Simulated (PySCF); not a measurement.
Gas-phase reaction: SO₂ + 6 H ⇌ H₂S + 2 H₂O

Computed with PySCF (xtb for GFN2) and rigid-rotor harmonic-oscillator thermochemistry at 1 bar. Table values come from the NASA 1993 polynomials. † marks an energy on the PBE0/def2-TZVP geometry and frequencies; other levels use their own. CCSD(T) freezes the core. 6-31G* has spherical d functions here. Open shells (unrestricted): H (multiplicity 2); the rest are closed-shell singlets. GFN2 has no spin-polarisation term. CCSD(T) isn't extrapolated to the basis-set limit. Warning, large T1 diagnostic: SO₂ (CCSD(T)/def2-TZVPP†).

Levels: a) CCSD(T)/def2-TZVPP†; b) HF/6-31G*; c) GFN2-xTB; d) PBE0/def2-TZVP; e) LDA/def2-TZVP†.

Task: Order the levels by the distance of their ΔH°(298 K) from the table for this reaction, closest first.

Result: a (-2 kJ), e (-33 kJ), d (+60 kJ), c (-134 kJ), b (+249 kJ)

The table gives -1515 kJ. The order holds for this reaction alone, and for the 1993 entries, some of which have been revised since.
